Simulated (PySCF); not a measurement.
trifluoroiodomethane cation (CF3I), SMILES C(F)(F)(F)I (connectivity only; charge and spin as stated), charge +1, multiplicity 2.

Geometry: B3LYP-D3(BJ)/def2-SVP. A frequency run showed that this geometry is not a minimum. The multiplicity is an assumed one; other spin states were not compared. The def2 effective core potentials stand for the cores of I; spin–orbit coupling is left out.

Level of theory: PySCF with B3LYP-D3(BJ)/def2-SVP.

Frequencies are harmonic and unscaled.

Q: Estimate the vibrational spectrum. (The exact figures need the calculation; the answer reports its results.)

A: 
```
mode  ν (cm⁻¹)  IR (km/mol)  moving atoms (share of kinetic energy)
----  --------  -----------  --------------------------------------
1         156i          5.4                                  F 89 %
2          159         39.3                  F 49 %, I 35 %, C 17 %
3          223          0.4                                  F 91 %
4          552          4.3                           F 91 %, C 9 %
5          553          5.0                           F 91 %, C 9 %
6          707        544.1                          C 58 %, F 41 %
7          979        461.1                          F 81 %, C 19 %
8         1385        352.0                          C 71 %, F 29 %
9         1436        311.5                          C 73 %, F 27 %
```
